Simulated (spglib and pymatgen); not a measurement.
**Sn3As4 in P-43m**

```cif
data_As4Sn3
_chemical_formula_sum 'Sn3 As4'
_space_group_name_H-M_alt 'P-43m'
_space_group_IT_number 215
_space_group_name_Hall 'P -4 2 3'
_cell_length_a 5.81920
_cell_length_b 5.81920
_cell_length_c 5.81920
_cell_angle_alpha 90.000
_cell_angle_beta 90.000
_cell_angle_gamma 90.000
loop_
_atom_site_label
_atom_site_type_symbol
_atom_site_symmetry_multiplicity
_atom_site_Wyckoff_symbol
_atom_site_fract_x
_atom_site_fract_y
_atom_site_fract_z
_atom_site_occupancy
Sn1 Sn 3 d 0.00000 0.00000 0.50000 1
As1 As 4 e 0.71571 0.71571 0.71571 1
```

Question: What layers does a cut along (001) meet, and what is the surface unit cell?

Answer: Surface mesh 5.819 Å × 5.819 Å, angle 90.0°, area 33.86 Å². The stacking repeats (up to a lateral shift) every 5.819 Å. Layers (atoms within 0.1 Å grouped), per mesh:

```tsv
layer	height (Å)	atoms	gap to next (Å)
1	0.00	As2	1.26
2	1.26	Sn	1.26
3	2.51	As2	1.65
4	4.16	Sn2	1.65
```

Coordinates from mp-570377 of the Materials Project (computed, not measured). (spglib and pymatgen; tolerance 0.01 Å.)
